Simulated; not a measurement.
System: In2Te5 (layers cut from the bulk crystal).

The cell holds 7 atoms: 5 Te and 2 In. Cell: a = 4.229 Å, b = 8.282 Å, c = 31.500 Å, α = 90.0°, β = 90.0°, γ = 75.6°. It derives from In2Te5. Vacuum lies along c.

```xyz
7
Lattice="4.2285 -0.0116 0.0000 2.0885 8.0145 0.0000 0.0000 0.0000 31.5000" Properties=species:S:1:pos:R:3
Te    4.2527    3.5883   13.6697
Te    2.1407    7.9180   14.0291
In    4.2473    6.1440   14.6206
Te    2.1427    3.1091   15.7500
In    0.0393    0.0750   16.8781
Te    4.2340    6.3157   17.4697
Te    4.2607    2.6184   17.8303
```

The structure was relaxed with PBEsol-D3(BJ). In the band run's own cell and settings the largest force is 0.07 eV/Å. The runs that relaxed it are not among those shown. Spin-orbit coupling is left out unless a run names it.

Gaps computed with an electronic-structure code without a self-energy: PBEsol 1.07 eV and PBEsol+SOC 1.02 eV.

Question: Estimate the G0W0@PBEsol gap with 4×2×1 mesh, 857 empty bands, screening to 50 eV, PAW set soft_1 files.

About 1.87 eV: on its mesh the run moves the gap from 1.07 eV by +0.80 eV. Spin-orbit coupling is not in that value; its −0.05 eV at the PBEsol level would bring it to about 1.82 eV. Bands and cutoff are finite, so the gap is not at the basis limit. The miss can reach some tenths of an eV and take either sign; the mesh is an error of its own. The mesh in the plane is coarse for a sheet; gap and any exciton binding can still move on denser ones. The many-body steps are scalar-relativistic: spin-orbit coupling is not in them.

Measured cost of this study's runs, whether or not they are used above (In2Te5, 7 atoms, cutoff 420 eV), all on 8 threads of Arm Neoverse V1, shared host:

| run | level | k-mesh | empty bands | screening cutoff | frequencies | wall time |
| --- | --- | --- | --- | --- | --- | --- |
| SCF and bands | PBEsol | 6×2×1 | – | – | – | 29 s |
| G0W0 | PBEsol | 4×2×1 | 857 | 50 eV | contour deformation | 14 min |
| SCF and bands | PBEsol, spin-orbit | 6×2×1 | – | – | – | 2 min |

[Paths, hosts, dates, memory and timing lines, banners, echoed tables and standing remarks are left out of the program output.]

[Logs are printed without paths, hosts, clocks, repeated set-up lines and the standing remarks that a program may print on its own settings, such as how far it seeks lower states.]

[Runs of the session that timed out or met a known fault of the program may be left out.]

[Cells called generated may have been cut or substituted from an entry of the Crystallography Open Database or the Materials Project.]

[Hosts, paths, dates, database ids (printed as entryN), source tags and the programs' standing remarks are cut or masked in the printed files.]
